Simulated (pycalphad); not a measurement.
An equivalent pycalphad script:

```python
from pycalphad import Database, equilibrium, calculate, variables as v
import numpy as np
db = Database('COST507.tdb')
comps = ['CU', 'AL', 'VA']
phases = ['ALCU_DELTA', 'ALCU_EPSILON', 'ALCU_ETA', 'ALCU_PRIME', 'ALCU_THETA', 'ALCU_ZETA', 'BCC_A2', 'FCC_A1', 'GAMMA_D83', 'GAMMA_H', 'LIQUID']
eq = equilibrium(db, comps, phases, {v.X('AL'): 0.008, v.T: np.arange(1500, 499, -25), v.P: 101325, v.N: 1}, output=['HM', 'SM'])
```

CALPHAD calculation (pycalphad, COST 507 light-alloy database (1999)), 1 atm. The database dates from 1999; later assessments differ in places, in temperatures and in the compounds included. Phase fractions are per mole of atoms. Diffusion is slow at the low end, where real alloys seldom reach equilibrium.

Results at three of the temperatures:

```
T = 1200.00 K, P = 101325 Pa, N = 1 mol of atoms
G = -61002 J/mol, H = 23931 J/mol, S = 70.78 J/(mol K)  (SER reference)
chemical potentials (J/mol): Cu -59987, Al -186851
phase             fraction      x(Cu)      x(Al)
FCC_A1              1.0000     0.9920     0.0080
```

```
T = 1050.00 K, P = 101325 Pa, N = 1 mol of atoms
G = -50671 J/mol, H = 19574 J/mol, S = 66.90 J/(mol K)  (SER reference)
chemical potentials (J/mol): Cu -49696, Al -171502
phase             fraction      x(Cu)      x(Al)
FCC_A1              1.0000     0.9920     0.0080
```

```
T = 550.00 K, P = 101325 Pa, N = 1 mol of atoms
G = -21263 J/mol, H = 5727 J/mol, S = 49.07 J/(mol K)  (SER reference)
chemical potentials (J/mol): Cu -20418, Al -126019
phase             fraction      x(Cu)      x(Al)
FCC_A1              1.0000     0.9920     0.0080
```

Changes of the phase set, refined by bisection:

```
T (K)   phases above  phases below
------  ------------  ------------
1358.3        LIQUID        FCC_A1
```

FCC_A1 is fcc.
